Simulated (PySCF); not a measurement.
Gas-phase reaction: GaOH + GaH + F₂ ⇌ Ga₂O + 2 HF

Energies from PySCF, thermal terms from the rigid-rotor harmonic-oscillator model, ideal gas at 1 bar. † marks an energy on the PBE0/def2-TZVP geometry and frequencies; other levels use their own. MP2 freezes the core. 6-31G* has spherical d functions here. All species are closed-shell singlets. Ga: all electrons, no relativistic terms. GaOH, GaH: computed as isolated molecules; such fragments, hydroxides, amides, oligomers or adducts are transient or little studied in the gas. MP2 isn't extrapolated to the basis-set limit.

ωB97M-V/def2-TZVP† gives ΔH°(298 K) = -677 kJ.

Question: What do MP2/def2-TZVPP†, PBE0/def2-SVP†, HF/6-31G* give?

Answer: MP2/def2-TZVPP†: -748 kJ; PBE0/def2-SVP†: -653 kJ; HF/6-31G*: -650 kJ. For scale, ΔH°(298 K) is -677 kJ at this level, -671 kJ at ωB97X-V/def2-TZVP†, and runs from -748 to -477 kJ over the 18 levels computed.
